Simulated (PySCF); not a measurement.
Gas-phase reaction: 2 WF4NH + 4 HF → 2 WF6 + 3 H2 + N2

Computed with PySCF (xtb for GFN2) and rigid-rotor harmonic-oscillator thermochemistry at 1 bar. † marks an energy on the PBE0/def2-TZVP geometry and frequencies; other levels use their own. All species are closed-shell singlets. B3LYP is the form with VWN-RPA correlation. W: scalar-relativistic def2 core potential, no spin-orbit coupling. WF4NH: computed as isolated molecules; such fragments, hydroxides, amides, oligomers or adducts are transient or little studied in the gas. The harmonic model lacks anharmonicity and excited electronic states, which grow with temperature; levels with a mode under 35 cm⁻¹ are left out. Soft modes under 120 cm⁻¹ make the harmonic entropy rough for WF4NH.

```json
[
 {"level": "B3LYP/def2-TZVP†", "ΔE electronic, kJ": "-140", "ΔH°(298 K), kJ": "-186", "ΔS°(298 K), J/K": "-101", "ΔG°(1800 K), kJ": "-37"},
 {"level": "GFN2-xTB", "ΔE electronic, kJ": "-664", "ΔH°(298 K), kJ": "-716", "ΔS°(298 K), J/K": "-80", "ΔG°(1800 K), kJ": "-615"},
 {"level": "HF/def2-TZVP†", "ΔE electronic, kJ": "-115", "ΔH°(298 K), kJ": "-162", "ΔS°(298 K), J/K": "-101", "ΔG°(1800 K), kJ": "-12"},
 {"level": "M06-2X/def2-TZVP†", "ΔE electronic, kJ": "-80", "ΔH°(298 K), kJ": "-127", "ΔS°(298 K), J/K": "-101", "ΔG°(1800 K), kJ": "23"},
 {"level": "PBE/def2-TZVP†", "ΔE electronic, kJ": "-147", "ΔH°(298 K), kJ": "-194", "ΔS°(298 K), J/K": "-101", "ΔG°(1800 K), kJ": "-44"}
]
```
ΔH° is lowest at GFN2-xTB and highest at M06-2X/def2-TZVP†. No reference value is set beside these.
